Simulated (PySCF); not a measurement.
Gas-phase reaction: ZrCl₃OH + HOCl → ZrCl₂(OH)₂ + Cl₂

Computed with PySCF and rigid-rotor harmonic-oscillator thermochemistry at 1 bar. † marks an energy on the PBE0/def2-TZVP geometry and frequencies; other levels use their own. MP2 and CCSD(T) freeze the core. All species are closed-shell singlets. Zr: scalar-relativistic def2 core potential, no spin-orbit coupling. ZrCl₃OH, ZrCl₂(OH)₂: computed as isolated molecules; such fragments, hydroxides, amides, oligomers or adducts are transient or little studied in the gas. MP2 isn't extrapolated to the basis-set limit. CCSD(T) isn't extrapolated to the basis-set limit.

```
level                ΔH°(298 K), kJ
-------------------  --------------
CCSD(T)/def2-TZVPP†             -47
MP2/def2-SVP†                     ?
MP2/def2-TZVPP†                 -48
PBE0/def2-QZVP†                 -49
PBE0/def2-TZVP                    ?
r2SCAN/def2-TZVP†                 ?
LDA/def2-TZVP†                    ?
ωB97M-V/def2-TZVP†              -53
```

Q: Some entries are withheld; supply them.

A: 
- MP2/def2-SVP†, ΔH°(298 K), kJ: -49
- PBE0/def2-TZVP, ΔH°(298 K), kJ: -48
- r2SCAN/def2-TZVP†, ΔH°(298 K), kJ: -45
- LDA/def2-TZVP†, ΔH°(298 K), kJ: -52
